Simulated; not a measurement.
Cl3Gd (SMILES [Cl][Gd]([Cl])[Cl]), multiplicity 8, at a GFN2-xTB geometry (such geometries of metal compounds can be far from the true shape) (core potentials on Gd); CAM-B3LYP/def2-SV(P) run with an electronic-structure code.

Input for the program:
Input for the program:
```yaml
crystal:
  periodic: [false, false, false]
  atoms:
    - {symbol: Gd, position_ang: [0.28229542, -0.04901644, -0.05476300]}
    - {symbol: Cl, position_ang: [2.69267389, -0.56285466, -0.58782680]}
    - {symbol: Cl, position_ang: [-1.79896448, -0.35027554, 1.45095180]}
    - {symbol: Cl, position_ang: [-1.95646863, 1.09766270, -0.65695841]}
basis:
  gaussian:
    orbitals: def2-SV_P_.json
hamiltonian:
  xc: cam_b3lyp
magnetization: {spin_polarized: true, initial_magnetization: 7}
output: {forces: true}
```
The basis file holds def2-SV(P) in the JSON format of the Basis Set Exchange.

Task: Write the output that the program gives for this input, abridged.

Result: 
```
Functional definition: CAM-B3LYP
basis functions trapped inside cores are left out: 1
1166 factors; integrals over basis functions are off by at most 2.9e-4 eV
249 factors; integrals over basis functions are off by at most 1.5e-4 eV
mean field evaluation 1: about -58383.2855 eV, gradient 5.5e1 eV
mean field evaluation 2: about -57454.9032 eV, gradient 6.8e2 eV
mean field evaluation 4: about -58392.4018 eV, gradient 5.2e0 eV
mean field evaluation 8: about -58392.6387 eV, gradient 7.4e-1 eV
mean field evaluation 16: about -58392.6443 eV, gradient 2.3e-3 eV
mean field -58392.64430734 eV, -2145.8900983390 hartree, gradient 5.4e-5 eV, S^2 15.762271; 1 other end points of the search recorded, 0 dependent functions left out
the calculation of the forces begins
reference -58392.64444297 eV, -2145.8901033234 hartree; 47, 40 occupied and 75, 82 virtual orbitals, 1166 factors
Total energy: -58392.64444297 eV, -2145.8901033234 hartree
Atom 0 at     0.282295    -0.049016    -0.054763 Å, force    -3.094026     0.609125     0.649599 eV/Å
Atom 1 at     2.692674    -0.562855    -0.587827 Å, force    -0.274691     0.054573     0.058012 eV/Å
Atom 2 at    -1.798964    -0.350276     1.450952 Å, force     1.911215    -2.417346     2.682264 eV/Å
Atom 3 at    -1.956469     1.097663    -0.656958 Å, force     1.457502     1.753648    -3.389875 eV/Å
Dipole moment:     0.781597    -0.130006    -0.147704 e Å
```
